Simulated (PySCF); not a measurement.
Gas-phase reaction: Si₂H₆ + 2 CH + 2 CH₄ ⇌ 2 (CH₃)₂SiH₂

Energies from PySCF, thermal terms from the rigid-rotor harmonic-oscillator model, ideal gas at 1 bar. † marks an energy on the PBE0/def2-TZVP geometry and frequencies; other levels use their own. Open shells (unrestricted): CH (multiplicity 2); the rest are closed-shell singlets. Spin-orbit splitting is ignored; it lowers the true energy and changes the entropy of CH. B3LYP is the form with VWN-RPA correlation. Warning, spin contamination: CH (B3LYP/def2-TZVP†, M06-2X/def2-TZVP†, PBE/def2-SVP, ωB97X-V/def2-TZVP†).

PBE/def2-SVP gives ΔH°(298 K) = -1349 kJ.

Q: What do M06-2X/def2-TZVP†, ωB97X-V/def2-TZVP†, B3LYP/def2-TZVP† give?

A: M06-2X/def2-TZVP†: -1312 kJ; ωB97X-V/def2-TZVP†: -1299 kJ; B3LYP/def2-TZVP†: -1245 kJ. For scale, ΔH°(298 K) is -1349 kJ at this level, -1307 kJ at ωB97M-V/def2-TZVP†, and runs from -1529 to -1219 kJ over the 13 levels computed († marks an energy on the PBE0/def2-TZVP geometry).
